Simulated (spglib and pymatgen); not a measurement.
## Sr3YbRhO6: a form to analyse

A powder of Sr3YbRhO6 is trigonal.

Simulated powder pattern, Cu Kα, λ = 1.54184 Å (kinematic, ideal powder, no thermal factors, no anomalous dispersion; the 18 strongest lines at most, above 1 %, up to 2θ = 90°):

| 2θ (°) | I/Imax (%) |
|---|---|
| 18.08 | 47 |
| 26.14 | 9.5 |
| 29.71 | 39 |
| 31.59 | 100 |
| 33.10 | 14 |
| 37.97 | 31 |
| 39.02 | 8.7 |
| 42.36 | 40 |
| 43.91 | 24 |
| 49.13 | 9.3 |
| 49.40 | 8.4 |
| 50.20 | 12 |
| 56.25 | 16 |
| 57.22 | 26 |
| 58.42 | 13 |
| 63.73 | 9.4 |
| 65.96 | 13 |
| 87.28 | 13 |

Q: Index the lines and give the lattice centring and cell parameters.

A: Centring R, a = 9.8121 Å, b = 9.8121 Å, c = 11.4187 Å, α = 90.00°, β = 90.00°, γ = 120.00°. Lines: 18.08° (1 1 -2 0), 26.14° (2 0 -2 2), 29.71° (1 1 -2 3), 31.59° (3 0 -3 0), 33.10° (1 0 -1 4), 37.97° (0 2 -2 4), 39.02° (1 3 -4 1), 42.36° (2 1 -3 4), 43.91° (2 2 -4 3), 49.13° (4 1 -5 0), 49.40° (2 3 -5 2), 50.20° (1 3 -4 4), 56.25° (3 3 -6 0), 57.22° (3 2 -5 4), 58.42° (3 0 -3 6)+(0 3 -3 6), 63.73° (0 5 -5 4), 65.96° (6 0 -6 0), 87.28° (3 5 -8 4)+(7 0 -7 4). The structure behind the pattern has space group R-3c, hexagonal axes (No. 167); the lines alone need not fix it.

The structure is the DFT-relaxed one (GGA, GGA+U or r2SCAN) of Materials Project entry mp-18134. Worked out with spglib and pymatgen to 0.01 Å.
